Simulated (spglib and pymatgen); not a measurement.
Space group P6₃/mmc (No. 194); a = b = 6.4509 Å, c = 4.5914 Å, α = β = 90.00°, γ = 120.00°

```json
[
 {"atom": "Pm", "site": "2d", "symmetry": "-6m2", "x": "0.6667", "y": "0.3333", "z": "0.2500"},
 {"atom": "Al", "site": "6h", "symmetry": "mm2", "x": "0.1407", "y": "0.2813", "z": "0.2500"}
]
```

The cell is strained by +2 % along [010]; perpendicular directions and fractional coordinates are kept.

Give the symmetry of the changed crystal and its independent sites.

Orthorhombic, point group mmm (order 8, from 24), Pearson symbol oS16. (No energy is implied.) Sites in one of the equivalent settings:

Space group Cmcm (No. 63); a = 6.580 Å, b = 11.173 Å, c = 4.591 Å, α = 90.00°, β = 90.00°, γ = 90.00°

```
atom  site  symmetry       x       y       z
----  ----  --------  ------  ------  ------
Pm      4c       m2m  0.0000  0.3333  0.2500
Al      8g       ..m  0.2110  0.0703  0.2500
Al      4c       m2m  0.0000  0.1407  0.7500
```

The structure is the DFT-relaxed one (GGA, GGA+U or r2SCAN) of Materials Project entry mp-862980. Worked out with spglib and pymatgen to 0.01 Å.
